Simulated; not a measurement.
Species: H4AlN2, SMILES `[NH2][Al][NH2]` (H–N–Al–N torsion 0°, N–Al–N–H torsion 180°) (charge 0, multiplicity 2).

Problem. Give a relaxed geometry from the program with r2SCAN-D4/def2-TZVP.

Solution. One answer among several that fit: the end point of this relaxation, one of several conformers (outside a Z-matrix the atoms follow the SMILES, hydrogens last).
Z-matrix (Å, degrees):
```
Al
N 1 1.7792
H 2 1.0076 1 124.50
H 2 1.0100 3 109.86 1 -179.96
N 1 1.7792 2 118.48 3 179.97
H 5 1.0076 1 124.50 2 179.97
H 5 1.0100 6 109.86 1 -179.98
```
